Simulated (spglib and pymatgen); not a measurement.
An unreduced description of a crystal follows.

```yaml
crystal:
  lattice:
    - [-4.56978, 8.35059, 1.83789]
    - [-4.90574, 6.74946, 8.27736]
    - [5.44380, 9.53163, -4.20112]
  atoms:
    - { symbol: Bi, position: [0.10955, 0.74097, 0.96441] }
    - { symbol: Bi, position: [0.14819, 0.47165, 0.19509] }
    - { symbol: Bi, position: [0.26353, 0.35631, 0.57975] }
    - { symbol: Bi, position: [0.26353, 0.97165, 0.19509] }
    - { symbol: Bi, position: [0.99421, 0.24097, 0.96441] }
    - { symbol: Bi, position: [0.99421, 0.85631, 0.57975] }
    - { symbol: Cu, position: [0.12887, 0.10631, 0.57975] }
    - { symbol: Cu, position: [0.62887, 0.60631, 0.57975] }
    - { symbol: Pr, position: [0.62887, 0.93964, 0.91308] }
    - { symbol: Pr, position: [0.62136, 0.61382, 0.83726] }
    - { symbol: Pr, position: [0.12887, 0.77297, 0.24641] }
    - { symbol: Pr, position: [0.62887, 0.27297, 0.24641] }
    - { symbol: Pr, position: [0.39389, 0.09880, 0.32224] }
    - { symbol: Pr, position: [0.62136, 0.35631, 0.57975] }
    - { symbol: Pr, position: [0.63638, 0.59880, 0.32224] }
    - { symbol: Pr, position: [0.63638, 0.85631, 0.57975] }
    - { symbol: Pr, position: [0.86385, 0.11382, 0.83726] }
    - { symbol: Pr, position: [0.12887, 0.43964, 0.91308] }
```

Q: Find the space group, the conventional cell and the occupied Wyckoff positions.

A: Hexagonal, point group 6/mmm, Pearson symbol hP18; the primitive cell holds 18 atoms. Sites, in one of the equivalent choices of origin:

Space group P6₃/mcm (No. 193); a = 9.695 Å, b = 9.695 Å, c = 6.644 Å, α = 90.00°, β = 90.00°, γ = 120.00°

```json
[
 {"atom": "Pr", "site": "4d", "symmetry": "3.2", "x": "0.3333", "y": "0.6667", "z": "0.0000"},
 {"atom": "Pr", "site": "6g", "symmetry": "m2m", "x": "0.2575", "y": "0.2575", "z": "0.2500"},
 {"atom": "Cu", "site": "2b", "symmetry": "-3.m", "x": "0.0000", "y": "0.0000", "z": "0.0000"},
 {"atom": "Bi", "site": "6g", "symmetry": "m2m", "x": "0.6153", "y": "0.6153", "z": "0.2500"}
]
```

The structure is the DFT-relaxed one (GGA, GGA+U or r2SCAN) of Materials Project entry mp-1188561. (spglib and pymatgen; tolerance 0.01 Å.)
